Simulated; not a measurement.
# Phonons of CaNiSn in the AlB2 type, part 2 of 3

The plan: relax CaNiSn in the AlB2 type, check its phonons, and, if the lattice is stable, compute its Eliashberg function and ρ(T).

DFT PBE, scalar-relativistic, plane waves, PAW; PAW set soft_1.

So far. Step 2 (Relaxing cell and atoms): The largest force is now zero by symmetry and the largest stress component 0.014 GPa. Step 3 (Relaxation): The largest force is now zero by symmetry and the largest stress component 0.0015 GPa. The relaxed cell has a = 4.469, c = 3.898 Å (conventional setting).

The structure was built from a prototype and need not be the compound's stable phase.

**4. Relaxing tightly for phonons**

No force is left; the cell is relaxed once more with another smearing and tight thresholds.

Contents of input.yaml:

```yaml
crystal:
  lattice:
    - [4.468795992, -2.8845e-06, 0.0]
    - [-2.2343954979, 3.8700922956, 0.0]
    - [0.0, 0.0, 3.8975640474]
  atoms:
    - { symbol: Ca, position: [0.0, 0.0, 0.0] }
    - { symbol: Sn, position: [0.3333333333, 0.6666666667, 0.5] }
    - { symbol: Ni, position: [0.6666666667, 0.3333333333, 0.5] }
kpoints:
  mp_grid: { grid: [9, 9, 8] }
hamiltonian:
  xc: pbe
  pseudopotentials: { kind: paw, paw: { folder: soft_1 } }
scf:
  occupations: { method: methfessel_paxton, width: 0.2 }
output:
  forces: true
  stress: true
  eigenvalues: true
relax:
  adjacent_minimum: "off"
  f_tol: 0.001
  max_steps: 60
  cell: { stress_tol: 0.01 }
```

Started as:

```sh
$ dft run input.yaml --threads 4 --pin off --max-ram 12288MiB --backend cpu --events-out ev --progress --plain --runs-dir out
```

Numbers of over 12 decimals in the logs are rounded to 6 here.

What it wrote:

```text
[the first part of the log is left out]
  E_vxc        = -384.041905  (∫ρ·V_xc dr)
  E_paw        = -6896.590350  (= ΣΔE_a)
  E_vpaw       = -1004.271335  (= ΣTr[D̂ρ^β])
  E_aug_tail   = 0.001239  (compensation charges beyond the density's cutoff)
  E_ewald      = -4320.789260
  E_smearing   = -0.000062  (= −TS)
  E_closure    = 0.000000  (closes the sum)
  Σ components = -13682.084890   (vs F -13682.084890, Δ=0.00e0)
[...]
--- Stress (GPa, compression-positive) ---
        0.002591      -0.000000       0.000000
       -0.000000       0.002591       0.000000
        0.000000       0.000000       0.000668
  P = ⅓ Tr σ = 0.0019 GPa (0.019 kbar)
--- Band table (eV; the first three rows and the last of 60) ---
[...]
--- Relaxed structure (2 steps of the walk, 2 accepted, 1 SCFs on fresh bases) ---
[...]
cell:  # Å, volume = 67.3911 Å³
    - [4.468479, -2.8843240496535363e-6, 0.0]
    - [-2.234237, 3.869818, 0.0]
    - [0.0, 0.0, 3.897198]
  atoms:
    - { symbol: Ca, position: [0, 0, 0.0] }
    - { symbol: Sn, position: [0.333333, 0.666667, 0.5] }
    - { symbol: Ni, position: [0.666667, 0.333333, 0.5] }
```

It took 12 s on 4 threads of Intel Xeon Platinum 8488C (Sapphire Rapids), shared host; peak memory 0.52 GiB; 42 s of CPU time.

Little changed from the start: no atom moved by 0.005 Å and no cell edge by 0.1 %.

Numbers from this step:

- pressure: 0.001950 GPa
- volume per atom: 22.46 Å³/atom

The largest force is now zero by symmetry and the largest stress component 0.0026 GPa, small enough for phonons.

**5. Lattice stability: q 2×2×2, k 4×4×4**

Couplings are defined for a stable lattice alone, so phonons come first.

Contents of input.yaml:

```yaml
crystal:
  lattice:
    - [4.4684789302, -2.8843e-06, 0.0]
    - [-2.2342369672, 3.869817712, 0.0]
    - [0.0, 0.0, 3.8971982889]
  atoms:
    - { symbol: Ca, position: [0.0, 0.0, 0.0] }
    - { symbol: Sn, position: [0.3333333333, 0.6666666667, 0.5] }
    - { symbol: Ni, position: [0.6666666667, 0.3333333333, 0.5] }
kpoints:
  mp_grid: { grid: [4, 4, 4] }
hamiltonian:
  xc: pbe
  pseudopotentials: { kind: paw, paw: { folder: soft_1 } }
scf:
  occupations: { method: methfessel_paxton, width: 0.2 }
output:
  eigenvalues: true
phonons:
  method: dfpt
  qmesh: [2, 2, 2]
  temperatures: { t_max: 1000, t_step: 50 }
  qpath:
    path:
      - [[0.0, 0.0, 0.0], [0.5, 0.0, 0.0], [0.33333333, 0.33333333, 0.0], [0.0, 0.0, 0.0], [0.0, 0.0, 0.5], [0.5, 0.0, 0.5], [0.33333333, 0.33333333, 0.5], [0.0, 0.0, 0.5]]
      - [[0.5, 0.0, 0.5], [0.5, 0.0, 0.0]]
      - [[0.33333333, 0.33333333, 0.5], [0.33333333, 0.33333333, 0.0]]
    npoints: 10
```

What it wrote:

```text
Warning: phonons: the dynamical matrix that this run interpolates holds no multipole term above the dipole-dipole one, and a site of this crystal is no centre of inversion, so its interpolated transverse optical and acoustic branches and sound speeds can stay off near Gamma, and the density of states and the thermodynamics with them. What a run solves at a wave vector of phonons.qpoints, Gamma apart, where the deck admits one, is free of this, and under fd what a larger phonons.supercell samples
[...]
Crystal: 3 atoms, lattice volume = 67.391 Å³
Basis set: ecut = 420 eV, 1315 PW (Γ), exchange–correlation on 60×60×54 points (8 copies of the dense FFT grid, shifted against one another)
Bands: 26, of which v1, the nominal top of the filled ones, is band 21 counted from 1 (20 counted from 0)
Symmetry: 12 space group operations
k-points: 12 of 64 (time reversal used)
[...]
SCF iter   1: F=—  HF=-13683.198310 eV  |F-HF|=—  |Δ(HF+E_count)|=         —  Δρ=8.22e-2  dr2=5.23e0  ethr=3.10e-3  ⟨swp⟩=6.8  Hψ=1495  notcnv=0
[...]
SCF iter  12: F=-13682.098242 eV  HF=-13682.098242 eV  |F-HF|=3.64e-12  |Δ(HF+E_count)|=  3.64e-12  S|Δr|=    0.00e0  Δρ=5.85e-8  dr2=1.52e-12  ethr=1.00e-12  ⟨swp⟩=8.8  Hψ=1657  notcnv=0
SCF 1 converged in 12 iterations: F = -13682.098242 eV  dr2 = 1.52e-12
[...]
SCF iter   9: F=-13682.098242 eV  HF=-13682.098242 eV  |F-HF|=9.09e-12  |Δ(HF+E_count)|=  1.27e-11  S|Δr|=    0.00e0  Δρ=1.03e-7  dr2=9.03e-12  ethr=1.00e-12  ⟨swp⟩=1.9  Hψ=734  notcnv=0
SCF 2 converged in 9 iterations: F = -13682.098242 eV  dr2 = 9.03e-12
phonons: the bands overlap, so this run is a metal and interpolates without the dipole-dipole term. If the crystal is really an insulator or semiconductor, its LO-TO splitting is missing
NSCF: frozen V_eff on 12 k-points
[...]
DFPT response loops at q = (0, 0, 0) (fractional): preconditioner auto → Kerker (q_TF=auto, 2.522 Å⁻¹) (partly filled bands, converged f_vac=0.000); β = 1.00, the filter's whole step (`scf.mixing.beta` (0.50) is not read by the response loops under this deck's `scf.mixing.preconditioner`; to damp them name `kerker` or `kerker_dos`, under which they read `scf.mixing.beta`, and type it under 1.00, their step now; both keys bind the ground state too); Broyden in place of MSR1
[...]
SCF converged after 12 iterations
Stability not checked: this state was not tested for a lower state beside it, because cold or Methfessel-Paxton smearing, or corrected tetrahedra, fill the levels in a way that the test cannot read (fill_not_monotonic; see scf.lower_state_search)
Free energy (F): -13682.098242 eV
[...]
Internal energy: -13682.104158 eV  (E = F + TS)
E sigma→0 (E₀):  -13682.099721 eV
Entropy (-TS):   0.005916 eV (1.972 meV/atom)
Fermi energy:    10.288025 eV
[...]
--- Band table (eV; the first three rows and the last of 12) ---
  k-point 0: bands = [... 17 lower, 9.1418, 9.1418, 10.8845, 10.8845, 11.6741, 11.8371, 13.1180, 14.3995, ... 1 higher]
  k-point 1: bands = [... 17 lower, 9.0281, 9.0281, 9.6954, 11.4578, 11.4578, 12.9588, 13.1802, 13.1802, ... 1 higher]
  k-point 2: bands = [... 17 lower, 8.9137, 8.9137, 9.5445, 12.5407, 12.5407, 12.9804, 12.9804, 13.3846, ... 1 higher]
  k-point 11: bands = [... 17 lower, 8.8717, 8.8790, 9.4478, 9.5878, 9.6328, 10.8331, 14.3341, 14.4354, ... 1 higher]
--- Phonons (Γ-DFPT): 6 representative perturbations + reference (Σ response iterations 19) ---
  ASR residual: 6.787e-5 → 0.000e0 eV/Å²; symmetrization residual: 1.003e-5 eV/Å²
  ASR residual per site (eV/Å²): 2.57e-5 6.16e-5 6.79e-5
  Γ frequencies (cm⁻¹): 0.00 0.00 0.00 119.68 152.13 152.13 175.50 193.98 193.98
--- Phonons (arbitrary-q DFPT): 4 irreducible q on the 2×2×2 mesh ---
  q = [0.0000, 0.0000, 0.0000] (star 1, of the zone-centre solve; hermiticity 2.71e-6, symmetrization 1.23e-7): -0.00 -0.00 -0.00 119.68 152.13 152.13 175.50 193.98 193.98
  q = [0.0000, 0.0000, -0.5000] (star 1, 6 solved perturbations in 126 linear systems a pass and spin channel, the states on 30 of 64 k-point pairs; hermiticity 1.63e-6, symmetrization 2.01e-7): -10.17 70.48 70.48 76.60 144.26 144.26 186.93 186.93 218.87
[...]
sum rule: each row above includes the acoustic sum rule's correction from the zone centre's row sums; it moved no ω² by more than (0.56 cm⁻¹)²
  mesh force constants: q→R imaginary residual 2.01e-17; ASR residual 6.787e-5 → 0.000e0 eV/Å²; symmetrization residual 5.329e-15 eV/Å²
  interpolated dispersion: 93 rows × 9 modes
  density of states and harmonic sums: on the 16×16×16 q-mesh, interpolated from the force constants of a 2×2×2 supercell (no non-analytic term)
  largest difference from the sums on the solved wave vectors: F 1.24e-1 eV, S 1.69e-4 and C_V 4.51e-5 eV/K
  zero-point energy: 0.071260 eV/cell   skipped modes (ω ≤ 0): 99, of them read as no rigid motion or as one in doubt: 96 (3.540e-1 modes/cell left out, lowest -57.67 cm⁻¹)   left out of the sums: 3.94e-2 of the cell's modes: C_V's classical limit lies that fraction below 3 k_B per atom; for a crystal, a wire or a layer, F and S can be off by more, and a phonons.interpolated_qmesh denser along its periods is the remedy for the sampling
```

The job ended after 33 s (4 threads; peak memory 0.59 GiB; 1.9 min of CPU time).

Reading the cycles: dr2 is the Hartree energy of the density residual (eV), the measure of convergence; HF is the Harris–Foulkes estimate of the energy, which meets the free energy F at convergence.

This step gave:

* share of imaginary modes in the plain interpolation between solved wavevectors: 0.0375
* highest frequency, solved or plainly interpolated: 218.9 cm⁻¹

Solved on the 2×2×2 mesh alone; all other wavevectors are interpolated. Phonon branches along the path, in cm⁻¹:

```csv
point,branch 1,branch 2,branch 3,branch 4,branch 5,branch 6,branch 7,branch 8,branch 9
Γ,0,0,0,120,152,152,176,194,194
halfway,45,55,89,112,148,148,170,191,197
M,58,85,100,115,151,163,169,174,198
halfway,71,88,100,109,148,162,169,179,197
K,88,93,97,98,147,160,167,188,192
halfway,55,62,94,110,147,151,169,189,198
Γ,0,0,0,120,152,152,176,194,194
halfway,48,48,52,91,149,149,190,190,196
A,-10,70,70,77,144,144,187,187,219
halfway,-39,54,80,98,146,158,176,187,213
L,-55,29,89,113,148,167,171,186,206
halfway,-56,24,80,128,150,168,168,180,209
H,-58,16,74,143,151,162,168,173,211
halfway,-44,48,79,107,147,160,173,186,212
A,-10,70,70,77,144,144,187,187,219
jump to L,-55,29,89,113,148,167,171,186,206
halfway,38,72,74,119,150,160,173,192,192
M,58,85,100,115,151,163,169,174,198
jump to H,-58,16,74,143,151,162,168,173,211
halfway,48,66,84,110,157,168,169,177,201
K,88,93,97,98,147,160,167,188,192
```

The phonon branches as a text plot (rows in cm⁻¹):

```
    213 |                      ********  ***********       *
    202 |  *******   ****     *        **           ***  ** ***
    190 |*****    *** *******************      **********      **
    179 |**   *****  *  *****      ***   ****** ***     ***  **
    167 |  *************              **********    *************
    155 |**  **** ************     ***    ****  **     **********
    144 |  ***   ********     ************ ** *********         *
    132 |                                 *  *             *
    121 |**    *        ****             *    **     ****** *
    109 |  **** ***  ***    *        ****           *        *
     98 |     **********     *                  *        **   ***
     86 |   *  ******         *    *******       *  ** ****  ****
     75 |  * **  **  **        ******     **********  **   ** *
     63 |      **     ***      **  **            *    * ***  **
     52 |   ***        *     **      *          *    * *     *
     40 | ***           **   * *      *        *            *
     29 | *              *  *   *      ***   **     *      *
     17 |**               ***             ***
      6 |*                 *                          *
     -6 |                        *                 *
    -17 |                         *               *
    -29 |                          **            *   *      *
    -41 |                            *          *
    -52 |                             **********    *      *
         Γ     M   K       Γ     A      L   H     A|L    M|H    K
```

Lowest modes at the softest wavevector of the mesh. Modes at q = (0.000, 0.500, 0.500), with each element's share of the kinetic energy (negative means imaginary):

```csv
mode,frequency (cm⁻¹),Ca %,Sn %,Ni %
1,-54.7,18,81,1
2,29.2,1,2,97
3,88.8,0,58,42
4,112.9,23,71,6
5,148.2,100,0,0
6,167.4,81,17,2
```

Displacements in mode 1 (-54.7 cm⁻¹), the largest set to 1, in the home cell:
```
Ca1  0.00 -0.82  0.00
Sn2  0.00  0.00 -1.00
Ni3  0.00  0.00 -0.16
```

Displacements in mode 3 (88.8 cm⁻¹), the largest set to 1, in the home cell:
```
Ca1  0.00  0.00  0.00
Sn2 -0.83  0.00  0.00
Ni3 -1.00  0.00  0.00
```

Among the solved wavevectors the lowest mode, translations apart, is -54.7 cm⁻¹, imaginary.

**6. Phonons by linear response: q 3×3×2, k 6×6×6**

An imaginary mode on so few k-points may come from the sampling, so the phonons are repeated with another q and k mesh.

input.yaml: that of step 5 with these lines changed.

```diff
@@ -10,3 +10,3 @@
 kpoints:
-  mp_grid: { grid: [4, 4, 4] }
+  mp_grid: { grid: [6, 6, 6] }
 hamiltonian:
@@ -20,3 +20,3 @@
   method: dfpt
-  qmesh: [2, 2, 2]
+  qmesh: [3, 3, 2]
   temperatures: { t_max: 1000, t_step: 50 }
```

What it wrote:

```text
[...]
Crystal: 3 atoms, lattice volume = 67.391 Å³
Basis set: ecut = 420 eV, 1315 PW (Γ), exchange–correlation on 60×60×54 points (8 copies of the dense FFT grid, shifted against one another)
Bands: 26, of which v1, the nominal top of the filled ones, is band 21 counted from 1 (20 counted from 0)
Symmetry: 12 space group operations
k-points: 28 of 216 (time reversal used)
[...]
SCF iter   1: F=—  HF=-13683.183374 eV  |F-HF|=—  |Δ(HF+E_count)|=         —  Δρ=8.30e-2  dr2=5.26e0  ethr=3.10e-3  ⟨swp⟩=7.2  Hψ=3577  notcnv=0
[...]
SCF iter  15: F=-13682.065710 eV  HF=-13682.065710 eV  |F-HF|=1.82e-12  |Δ(HF+E_count)|=    0.00e0  S|Δr|=    0.00e0  Δρ=3.29e-8  dr2=7.59e-13  ethr=1.00e-12  ⟨swp⟩=8.2  Hψ=3303  notcnv=0
SCF 1 converged in 15 iterations: F = -13682.065710 eV  dr2 = 7.59e-13
[...]
SCF iter  10: F=-13682.065710 eV  HF=-13682.065710 eV  |F-HF|=3.64e-12  |Δ(HF+E_count)|=  2.36e-11  S|Δr|=    0.00e0  Δρ=1.67e-8  dr2=2.28e-13  ethr=1.00e-12  ⟨swp⟩=2.5  Hψ=2125  notcnv=0
SCF 2 converged in 10 iterations: F = -13682.065710 eV  dr2 = 2.28e-13
[...]
SCF converged after 15 iterations
[...]
Free energy (F): -13682.065710 eV
[...]
Internal energy: -13682.057255 eV  (E = F + TS)
E sigma→0 (E₀):  -13682.063597 eV
Entropy (-TS):   -0.008455 eV (-2.818 meV/atom)
Fermi energy:    10.115423 eV
[...]
--- Band table (eV; the first three rows and the last of 28) ---
  k-point 0: bands = [... 17 lower, 9.1359, 9.1359, 10.8873, 10.8873, 11.6682, 11.8447, 13.1082, 14.4230, ... 1 higher]
  k-point 1: bands = [... 17 lower, 9.0788, 9.0788, 10.1755, 11.1471, 11.1471, 12.5287, 13.5619, 13.5619, ... 1 higher]
  k-point 2: bands = [... 17 lower, 8.9658, 8.9658, 9.5367, 11.8763, 11.8763, 12.9389, 12.9389, 13.4971, ... 1 higher]
  k-point 27: bands = [... 17 lower, 8.8034, 8.8720, 9.0788, 9.5514, 9.8381, 10.6797, 13.7982, 14.8460, ... 1 higher]
[...]
ASR residual: 6.478e-5 → 0.000e0 eV/Å²; symmetrization residual: 4.746e-6 eV/Å²
  ASR residual per site (eV/Å²): 3.05e-5 6.48e-5 2.16e-5
  Γ frequencies (cm⁻¹): 0.00 0.00 0.00 105.94 160.44 160.44 177.75 201.09 201.09
--- Phonons (arbitrary-q DFPT): 6 irreducible q on the 3×3×2 mesh ---
[...]
interpolated dispersion: 93 rows × 9 modes
[...]
```

Wall time 2.2 min (4 threads); peak memory 0.99 GiB.

This step gave:

| Property | Result |
| --- | --- |
| share of imaginary modes in the plain interpolation between solved wavevectors | 0.0504 |
| highest frequency, solved or plainly interpolated | 211.3 cm⁻¹ |

Solved on the 3×3×2 mesh alone; all other wavevectors are interpolated. The phonon branches at the labelled points (cm⁻¹):

```csv
point,branch 1,branch 2,branch 3,branch 4,branch 5,branch 6,branch 7,branch 8,branch 9
Γ,0,0,0,106,160,160,178,201,201
halfway,42,50,86,96,154,156,171,191,202
M,60,73,92,110,154,162,164,173,201
halfway,70,79,91,104,148,162,165,181,200
K,85,86,88,90,146,161,164,189,197
halfway,50,58,93,94,153,155,169,189,202
Γ,0,0,0,106,160,160,178,201,201
halfway,31,51,51,87,157,157,171,197,197
A,30,71,76,76,153,153,164,192,192
halfway,-41,49,84,95,152,161,168,191,194
L,-62,23,90,104,153,163,167,190,202
halfway,-58,-13,78,125,152,161,169,176,208
H,-52,-36,73,144,151,155,163,171,211
halfway,-46,42,79,105,152,164,168,184,200
A,30,71,76,76,153,153,164,192,192
jump to L,-62,23,90,104,153,163,167,190,202
halfway,13,66,76,111,154,160,166,189,196
M,60,73,92,110,154,162,164,173,201
jump to H,-52,-36,73,144,151,155,163,171,211
halfway,41,56,78,109,157,158,168,183,201
K,85,86,88,90,146,161,164,189,197
```

The phonon branches as a text plot (rows in cm⁻¹):

```
    206 |********    ********          *********    *    *****
    194 | ***    ****  ***   ************       *********     ***
    183 |*   **  ** ***   **             *     **      **    **
    171 | **** **     ****  ****   **************** ***********
    160 |************************************** *****************
    149 |   ************        ***************************    **
    137 |                                  *
    126 |                                 *  **            **
    114 |     ***                        *     *      *****  *
    103 |*** *   **  ** *****        ****           **        *
     92 |   ************     **     * ***       **  *    **    **
     80 |        *****         * *****   **  ******* ** *   *****
     69 |  * *****   **        ****        **     **   *****  *
     57 |    ****     ***          **            *    * ***  **
     46 |  **          * *   **      *          *    *       *
     34 | **            *     ****    *        *   *   *
     23 |**              ** **    *    **           *       *
     12 |*                ***            *    *   *
      0 |
    -11 |                          *
    -23 |                                 *  *   *         *
    -34 |                           *      **   *     *     *
    -45 |                            *               *     *
    -57 |                             **********    *
         Γ     M   K       Γ     A      L   H     A|L    M|H    K
```

Lowest modes at the softest wavevector of the mesh. Modes at q = (0.000, 0.333, 0.500), with each element's share of the kinetic energy (negative means imaginary):

```csv
mode,frequency (cm⁻¹),Ca %,Sn %,Ni %
1,-53.0,12,41,47
2,37.7,5,43,52
3,87.1,0,61,39
4,100.2,13,72,16
5,152.8,100,0,0
6,164.3,84,16,1
```

Displacements in mode 1 (-53.0 cm⁻¹), the largest set to 1, in the home cell (x, y, z of the real part, then of the imaginary part):
```
Ca1  0.00 -0.50  0.00  0.00 -0.34  0.00
Sn2  0.00  0.00 -0.65  0.00  0.00 -0.04
Ni3  0.00  0.00 -0.98  0.00  0.00  0.20
```

Displacements in mode 5 (152.8 cm⁻¹), the largest set to 1, in the home cell:
```
Ca1 1.00 0.00 0.00
Sn2 0.00 0.00 0.00
Ni3 0.00 0.00 0.00
```

The modes has structure finer than the step of the table below, so its rows give means over 10 cm⁻¹, whole bins alone (the curve runs from -71.4 to 227 cm⁻¹). Peaks (cm⁻¹: height): Ca 154.1: 0.136, 199.3: 0.0317; Ni 77.1: 0.0315, 156.0: 0.0431, 165.4: 0.0531, 199.3: 0.0421; Sn -52.6: 0.00687, 77.1: 0.0452, 107.2: 0.0359, 199.3: 0.0462.

Phonopy on the run's constants, 15x15x15 mesh, Gaussian sigma 2.1 cm⁻¹. Modes against wavenumber; means over each step; values in 1/cm⁻¹/cell:

```csv
wavenumber (cm⁻¹),Ca,Ni,Sn
-60,7.7e-4,0.00199,0.00294
-50,0.00151,0.00413,0.00597
-40,0.00111,0.00368,0.00439
-30,8.1e-4,0.00330,0.00339
-20,3.3e-4,0.00232,0.00146
-10,6.8e-4,0.00280,0.00278
0,1.9e-4,5.1e-4,7.1e-4
10,7.6e-4,0.00235,0.00297
20,0.00139,0.00554,0.00569
30,0.00168,0.00685,0.00727
40,0.00223,0.00829,0.0101
50,0.00277,0.0101,0.0134
60,0.00389,0.0146,0.0199
70,0.00414,0.0203,0.0270
80,0.00317,0.0268,0.0344
90,0.00121,0.0182,0.0156
100,0.00411,0.00907,0.0212
110,0.00670,0.00501,0.0271
120,0.00148,7.8e-4,0.00495
130,5.1e-4,2.5e-4,0.00180
140,7.0e-4,2.4e-4,4.6e-4
150,0.0632,0.0179,0.00131
160,0.0875,0.0419,0.00632
170,0.0509,0.0250,0.00785
180,0.0115,0.00926,0.0100
190,0.0187,0.0264,0.0252
200,0.0235,0.0299,0.0325
210,0.00438,0.00237,0.00321
220,2.0e-5,8.7e-6,1.4e-5
```

No LO-TO term; unit eigenvectors of the mass-weighted matrix. Modes at Γ, with each element's share of the kinetic energy:

```csv
mode,frequency (cm⁻¹),symmetry,Ca %,Sn %,Ni %
1,0.0,unnamed,18,55,27
2,0.0,unnamed,18,55,27
3,0.0,unnamed,18,55,27
4,105.9,A2'',1,28,71
5,160.4,E',66,0,33
6,160.4,E',66,0,33
7,177.7,A2'',81,17,2
8,201.1,E',15,45,40
9,201.1,E',15,45,40
```

Displacements in mode 4 (105.9 cm⁻¹), the largest set to 1:
```
Ca1  0.00  0.00 -0.15
Sn2  0.00  0.00 -0.45
Ni3  0.00  0.00  1.00
```

Displacements in mode 5 (160.4 cm⁻¹), the largest set to 1:
```
Ca1  0.00  1.00  0.00
Sn2  0.00 -0.05  0.00
Ni3  0.00 -0.59  0.00
```

Among the solved wavevectors the lowest mode, translations apart, is -53 cm⁻¹, imaginary.

(Part 2 of 3 ends here.)

[Logs are printed without paths, hosts, clocks, repeated set-up lines and the standing remarks that a program may print on its own settings, such as how far it seeks lower states.]

[Hosts, paths, dates, database ids (printed as entryN), source tags and the programs' standing remarks are cut or masked in the printed files.]
